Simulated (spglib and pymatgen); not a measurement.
## Tm(BIr)$_{4}$ in P4₂/nmc

Space group P4₂/nmc, origin choice 1 (No. 137); a = 5.373 Å, b = 5.373 Å, c = 7.409 Å, α = 90.00°, β = 90.00°, γ = 90.00°

```tsv
atom	site	symmetry	x	y	z
Tm	2a	-4m2	0.0000	0.0000	0.0000
B	8g	.m.	0.3271	0.0000	0.3467
Ir	8g	.m.	0.0000	0.2488	0.3549
```

In the conventional cell, repeated periodically, the B atom at (0.3271, 0.0000, 0.3467) of the first cell is removed; no atom relaxes.

Give the symmetry of the changed crystal and its independent sites.

Monoclinic, point group m (order 2, from 16), Pearson symbol mP17. (No energy is implied.) Sites in one of the equivalent settings:

Space group Pm (No. 6); a = b = 5.373 Å, c = 7.409 Å, α = β = γ = 90.00°

```
atom  site  symmetry       x       y       z
----  ----  --------  ------  ------  ------
Tm      1a         m  0.0000  0.0000  0.0000
Tm      1b         m  0.5000  0.5000  0.5000
B       1b         m  0.8271  0.5000  0.1533
B       2c         1  0.0000  0.3271  0.6533
B       1b         m  0.1729  0.5000  0.1533
B       2c         1  0.5000  0.1729  0.8467
B       1a         m  0.6729  0.0000  0.3467
Ir      1b         m  0.2512  0.5000  0.8549
Ir      2c         1  0.0000  0.2488  0.3549
Ir      1b         m  0.7488  0.5000  0.8549
Ir      1a         m  0.7512  0.0000  0.6451
Ir      2c         1  0.5000  0.2512  0.1451
Ir      1a         m  0.2488  0.0000  0.6451
```

Structure: Materials Project mp-1178924, relaxed with DFT. (spglib and pymatgen; tolerance 0.01 Å.)
